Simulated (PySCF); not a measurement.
Gas-phase reaction: PH₂ + SiH₃ ⇌ H₃SiPH₂

Computed with PySCF and rigid-rotor harmonic-oscillator thermochemistry at 1 bar. † marks an energy on the PBE0/def2-TZVP geometry and frequencies; other levels use their own. MP2 freezes the core. Open shells (unrestricted): PH₂ (multiplicity 2), SiH₃ (multiplicity 2); the rest are closed-shell singlets. PH₂: computed as isolated molecules; such fragments, hydroxides, amides, oligomers or adducts are transient or little studied in the gas. MP2 isn't extrapolated to the basis-set limit.

```
level               ΔH°(298 K), kJ
------------------  --------------
BLYP/def2-TZVP†               -266
HF/def2-TZVP†                    ?
MP2/def2-SVP†                 -271
PBE/def2-SVP                  -287
PBE0/def2-QZVP†                  ?
PBE0/def2-SVP†                -284
ωB97X-V/def2-TZVP†               ?
```

Question: Fill in the missing entries.

Answer: 
- HF/def2-TZVP†, ΔH°(298 K), kJ: -193
- PBE0/def2-QZVP†, ΔH°(298 K), kJ: -286
- ωB97X-V/def2-TZVP†, ΔH°(298 K), kJ: -304
